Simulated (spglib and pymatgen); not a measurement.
## BaTi(BO₃)₂ in R-3

```cif
data_B6Ba3O18Ti3
_chemical_formula_sum 'Ba3 Ti3 B6 O18'
_space_group_name_H-M_alt 'R-3 :H'
_space_group_IT_number 148
_space_group_name_Hall '-R 3'
_cell_length_a 5.07429
_cell_length_b 5.07429
_cell_length_c 16.81826
_cell_angle_alpha 90.000
_cell_angle_beta 90.000
_cell_angle_gamma 120.000
loop_
_atom_site_label
_atom_site_type_symbol
_atom_site_symmetry_multiplicity
_atom_site_Wyckoff_symbol
_atom_site_fract_x
_atom_site_fract_y
_atom_site_fract_z
_atom_site_occupancy
Ba1 Ba 3 a 0.00000 0.00000 0.00000 1
Ti1 Ti 3 b 0.00000 0.00000 0.50000 1
B1 B 6 c 0.00000 0.00000 0.23276 1
O1 O 18 f 0.46267 0.02452 0.09750 1
```

**Question.** Which tensor components does the point group allow?

**Answer.** 
* **Point group**: -3
* **Centre of inversion**: yes
* **Chiral (Sohncke) group**: no
* **Spontaneous polarisation**: forbidden
* **Dielectric tensor**: 2 independent; non-zero ε11, ε22, ε33
* **Piezoelectric tensor**: all zero
* **Elastic tensor**: 7 independent; non-zero C11, C12, C13, C14, C15, C22, C23, C24, C25, C33, C44, C46, C55, C56, C66

(Cartesian frame: a along x, b in the xy plane; Voigt indices.)

Structure: Materials Project mp-11659, relaxed with DFT. Analysis: spglib and pymatgen, 0.01 Å.
